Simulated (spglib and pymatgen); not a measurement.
An unreduced description of a crystal follows.

```
CELL_PARAMETERS angstrom
      0.30765    15.05098    -9.88955
     -2.99852    -0.90515    -5.25209
     -5.80730    -6.50192     4.43605
ATOMIC_POSITIONS crystal
  Al 0.45871 0.44384 0.88761
  Al 0.79205 0.61051 0.88761
  Ni 0.12538 0.64688 0.88761
  Ni 0.12538 0.14688 0.88761
  S  0.98775 0.55580 0.52101
  S  0.60703 0.14404 0.94519
  S  0.03110 0.21997 0.27498
  S  0.03404 0.50951 0.93390
  S  0.26301 0.78054 0.25421
  S  0.54945 0.20162 0.21740
  S  0.89641 0.14714 0.56730
  S  0.45871 0.80802 0.88761
  S  0.64373 0.60734 0.83003
  S  0.21672 0.82683 0.84132
  S  0.21966 0.53141 0.50024
  S  0.70131 0.54976 0.55782
  S  0.35435 0.18920 0.20792
  S  0.79205 0.97469 0.88761
  Sm 0.98057 0.99570 0.97088
  Sm 0.89730 0.07897 0.28664
  Sm 0.27019 0.20608 0.80434
  Sm 0.35346 0.12281 0.48858
  Sm 0.49827 0.47800 0.40531
  Sm 0.75249 0.72378 0.36991
```

Problem. Determine the space group and list the independent atoms.

Solution. Hexagonal, point group 6, Pearson symbol hP24; the primitive cell holds 24 atoms. Sites, in one of the equivalent choices of origin:

Space group P6₃ (No. 173); a = b = 9.7815 Å, c = 6.1151 Å, α = β = 90.00°, γ = 120.00°

```csv
atom,site,symmetry,x,y,z
Sm,6c,1,0.3729,0.2281,0.2354
Al,2b,3..,0.3333,0.6667,0.1617
Ni,2a,3..,0.0000,0.0000,0.0314
S,6c,1,0.0913,0.2290,0.3027
S,6c,1,0.0943,0.5759,0.0102
S,2b,3..,0.6667,0.3333,0.0259
```

Coordinates from mp-1192334 of the Materials Project (computed, not measured). Worked out with spglib and pymatgen to 0.01 Å.
